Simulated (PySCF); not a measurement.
Gas-phase reaction: 2 InF + FO → In2O + 3 F

Energies from PySCF, thermal terms from the rigid-rotor harmonic-oscillator model, ideal gas at 1 bar. † marks an energy on the PBE0/def2-TZVP geometry and frequencies; other levels use their own. MP2 and CCSD(T) freeze the core. Open shells (unrestricted): FO (multiplicity 2, electronic degeneracy 4), F (multiplicity 2, electronic degeneracy 6); the rest are closed-shell singlets. Spin-orbit splitting is ignored; it lowers the true energy and changes the entropy of FO, F. B3LYP is the form with VWN-RPA correlation. In: scalar-relativistic def2 core potential, no spin-orbit coupling. MP2 isn't extrapolated to the basis-set limit; its ΔH°(298 K) is 449.8 kJ in def2-SVP and 498.0 kJ in def2-TZVPP. CCSD(T) isn't extrapolated to the basis-set limit; its ΔH°(298 K) is 434.6 kJ in def2-SVP and 480.2 kJ in def2-TZVPP. The harmonic model lacks anharmonicity and excited electronic states, which grow with temperature; levels with a mode under 35 cm⁻¹ are left out. Soft modes under 120 cm⁻¹ make the harmonic entropy rough for In2O. Warning, large T1 diagnostic: In2O (CCSD(T)/def2-TZVPP†).

ΔH° and ΔS° at 298 K: B3LYP/def2-TZVP† 538 kJ, 97 J/K; CCSD(T)/def2-TZVPP† 480 kJ, 97 J/K; MP2/def2-SVP† 450 kJ, 97 J/K; PBE/def2-SVP 606 kJ, 102 J/K.

With the heat capacities included, give log10 K (1 bar) at 500, 800, 1200, 1600, 2500 K from B3LYP/def2-TZVP†, CCSD(T)/def2-TZVPP†, MP2/def2-SVP†, PBE/def2-SVP.


```tsv
T (K)	B3LYP/def2-TZVP†	CCSD(T)/def2-TZVPP†	MP2/def2-SVP†	PBE/def2-SVP
500	-51.0	-45.0	-41.8	-57.8
800	-29.7	-25.9	-24.0	-33.9
1200	-17.8	-15.2	-13.9	-20.5
1600	-11.7	-9.8	-8.8	-13.7
2500	-5.1	-3.9	-3.3	-6.3
```
